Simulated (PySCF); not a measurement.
Gas-phase reaction: 2 AlH + 4 H → Al2H6

Method: PySCF energies plus ideal-gas RRHO corrections (1 bar). † marks an energy on the PBE0/def2-TZVP geometry and frequencies. MP2 freezes the core. Open shells (unrestricted): H (multiplicity 2); the rest are closed-shell singlets. Al2H6: computed as isolated molecules; such fragments, hydroxides, amides, oligomers or adducts are transient or little studied in the gas. MP2 isn't extrapolated to the basis-set limit.

BLYP/def2-TZVP† gives ΔH°(298 K) = -1203 kJ.

Task: What do r2SCAN/def2-TZVP†, MP2/def2-TZVPP†, M06-2X/def2-TZVP† give?

Result: r2SCAN/def2-TZVP†: -1288 kJ; MP2/def2-TZVPP†: -1223 kJ; M06-2X/def2-TZVP†: -1227 kJ. For scale, ΔH°(298 K) is -1203 kJ at this level, -1244 kJ at ωB97M-V/def2-TZVP†, and runs from -1359 to -993 kJ over the 19 levels computed.
